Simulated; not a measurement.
DFT, PBE, plane waves, the program's default PAW files: diamond-structure Si with a vacancy, atoms displaced (Si215), unrelaxed at the host's lattice constant, 215 atoms. Basis and mesh were picked for this test and aren't claimed converged.

Input for the program:
```yaml
crystal:
  lattice:
    - [16.293, 0.0, 0.0]
    - [0.0, 16.293, 0.0]
    - [0.0, 0.0, 16.293]
  atoms:
    - { symbol: Si, position: [0.085347, 0.081683, 0.083266] }
    - { symbol: Si, position: [0.997081, 0.170364, 0.16509] }
    - { symbol: Si, position: [0.082698, 0.249288, 0.25113] }
    - { symbol: Si, position: [0.165327, 0.997988, 0.16713] }
    - { symbol: Si, position: [0.251351, 0.080714, 0.248734] }
    - { symbol: Si, position: [0.17046, 0.164666, 0.997512] }
    - { symbol: Si, position: [0.252411, 0.251412, 0.085907] }
... (205 lines of coordinates left out) ...
    - { symbol: Si, position: [0.915771, 0.745639, 0.920364] }
    - { symbol: Si, position: [0.83606, 0.835486, 0.669344] }
    - { symbol: Si, position: [0.914987, 0.914622, 0.748291] }
kpoints:
  mp_grid: { grid: [1, 1, 1] }
hamiltonian:
  xc: pbe
  pseudopotentials: { kind: paw }
scf:
  occupations: { method: gaussian, width: 0.05 }
output:
  forces: true
```

The program reports k-points after symmetry: 1, bands at the start: 645, electrons: 860, plane waves at Γ: 84727, cutoff (eV): 420, FFT grid: 120×120×120, symmetry operations: 1.

Hardware: Arm Neoverse V2, 96 cores on 1 socket, no SMT, 1 L3 cache group.

Each time is the median wall time of two to five repeats, run one at a time on the otherwise empty machine; start-up is included. Unless noted, each process is bound to its own block of adjacent cores. Build: release build for Arm (Neoverse V2), one process with threads. Other compilers and libraries give other times. Scratch files lie in a memory file system.

Started as
```bash
OMP_NUM_THREADS=32 DFT_TIMINGS=1 dft run --backend cpu --threads 32 --max-ram 200GiB --events-out run.ndjson --runs-dir run.runs --progress --plain run.yaml
```
(32 threads, scf.eigensolver.kind = auto (default)) it takes 10 s and 9395 applications of H to a band.

Task: How long does it take after this change: scf.eigensolver.kind = davidson?

Result: About 42 s (2 runs within 1 %): 4.1× as long. The largest move is in band solves (diag): 7.5 s to 37 s. The band solves carry the change: the iterations make 9275 against 18683 applications of H to a band, at 0.8 against 2 ms of diag time each. As resolved by the program: band solver band_cg against davidson. Applications of H to a band go from 9395 to 18963; SCF iterations (all cycles of the run, searches included) go from 9 to 11. Change in the result: energy under 0.001 meV/atom, forces (largest component) 0.54 meV/Å.
